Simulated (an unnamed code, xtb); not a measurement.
One start relaxed at several levels (xtb for GFN2-xTB, else the unnamed code in def2-TZVP; the unnamed code runs restricted): [AlH2(NMe3)]+, ligands placed rigidly round Al1: trigonal pyramidal.

```xyz
16

Al    -1.0231     1.6056     0.6257
H     -1.3408     2.0273    -0.8037
H     -2.2990     0.7955     0.7980
C      0.2532    -0.8012     1.2742
N      0.0751     0.0539     0.0896
C      1.3616     0.5646    -0.4048
C     -0.6055    -0.6929    -0.9794
H      0.8352    -1.6938     1.0358
H     -0.7274    -1.1045     1.6574
H      0.7651    -0.2396     2.0611
H      1.1838     1.2653    -1.2286
H      2.0011    -0.2463    -0.7608
H      1.8791     1.1002     0.3954
H     -0.0107    -1.5498    -1.3035
H     -1.5738    -1.0497    -0.6206
H     -0.7740    -0.0346    -1.8359
```
Charge +1, spin multiplicity 1.

Saddle points are followed down their imaginary modes. Bonds are judged by distance (1.2 times the sum of covalent radii, 1.32 for bridging hydrogen, 1.5 where pieces are held stiffly; atoms across a flat four-ring of two O, N, S or halogen bridges, and doubly bridged s-block atoms, are not joined).

```json
[
 {"level": "GFN2-xTB", "first stationary point": "probably a shallow saddle point (44i cm⁻¹; another run reaches a lower structure with the same bonds)", "lowering from it (kcal/mol)": "0.0", "final structure": "same bonds, trigonal planar", "point group": "C1", "Al–N bonds (Å)": "1.974", "C–N bonds (Å)": "1.469 to 1.471", "Al–H bonds (Å)": "1.523", "lowest mode (cm⁻¹)": "44", "rough cost (core-s, shared machine)": "-"},
 {"level": "PBE", "first stationary point": "minimum", "lowering from it (kcal/mol)": "0.0", "final structure": "same bonds, planar with angles of 111°, 111° and 139°", "point group": "Cs", "Al–N bonds (Å)": "1.980", "C–N bonds (Å)": "1.498 to 1.501", "Al–H bonds (Å)": "1.573", "lowest mode (cm⁻¹)": "60", "rough cost (core-s, shared machine)": "600"},
 {"level": "PBE0", "first stationary point": "minimum", "lowering from it (kcal/mol)": "0.0", "final structure": "…", "point group": "Cs", "Al–N bonds (Å)": "…", "C–N bonds (Å)": "…", "Al–H bonds (Å)": "…", "lowest mode (cm⁻¹)": "59", "rough cost (core-s, shared machine)": "1000"}
]
```

### Question
Estimate the withheld PBE0 entries.

### Answer

- PBE0, final structure: same bonds, planar with angles of 111°, 111° and 138°
- PBE0, Al–N bonds (Å): 1.959
- PBE0, C–N bonds (Å): 1.484 to 1.486
- PBE0, Al–H bonds (Å): 1.563
